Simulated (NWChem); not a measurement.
```csv
,SMILES,formula,geometry optimised at
A,C1=CC=CC1,C5H6,B3LYP/6-31G* (spherical d)
B,C=C[SiH2][SiH3],C2H8Si2,B3LYP/6-31G* (spherical d)
C,NC[Si](N)(F)F,CH6F2N2Si,B3LYP/6-31G* (spherical d)
D,F[Si](N)(CF)N,CH6F2N2Si,B3LYP/6-31G* (spherical d)
```

Rank by dipole moment, lowest first, as NWChem gives it at TPSSh/def2-TZVP. Flexible species stand in one conformer each, which need not be the lowest.

A (0.45 D), B (0.82 D), C (2.25 D), D (2.63 D)
